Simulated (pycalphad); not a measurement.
Computed with pycalphad from the COST 507 light-alloy database (1999), at 1 atm. These are 1990s assessments: newer ones move some temperatures and phases. Diffusion is slow at the low end, where real alloys seldom reach equilibrium.

Molar enthalpy of Mg-2.44Cu-2.61Al (at.%) in equilibrium (SER reference):

| T (°C) | H (kJ/mol) | phases |
|---|---|---|
| 777 | 29.68 | liquid |
| 727 | 27.97 | liquid |
| 677 | 26.27 | liquid |
| 652 | 25.42 | liquid |
| 627 | 24.57 | liquid |
| 577 | 18.04 | hcp + liquid |
| 527 | 12.96 | hcp + LAVES_C15 |
| 502 | 12.18 | hcp + LAVES_C15 |
| 477 | 11.42 | hcp + LAVES_C15 |
| 427 | 9.92 | hcp + LAVES_C15 |
| 377 | 8.42 | hcp + LAVES_C15 + LAVES_C36 |
| 327 | 6.81 | hcp + LAVES_C36 |
| 277 | 5.39 | hcp + LAVES_C36 |
| 227 | 4.00 | hcp + LAVES_C36 |
| 177 | 2.64 | hcp + LAVES_C36 |
| 127 | 1.30 | hcp + LAVES_C36 |
| 77 | 0.00 | hcp + LAVES_C36 |

Cooling from 627 °C to 527 °C, across the freezing range, releases 11.6 kJ/mol, or 459 J/g. The slope is 34 J/(mol K) in the liquid and 31 J/(mol K) just below the solidus, where it includes any heat of precipitation. Liquidus 616 °C, solidus 528 °C. Changes were sought between steps of 25 K, so a narrower field can be missed.

Database names, with the compositions (at.%) that they take in these runs: LAVES_C15: Cu 38-40 Mg 33 Al 26-28; LAVES_C36: Cu 32-35 Al 32-34 Mg 33.
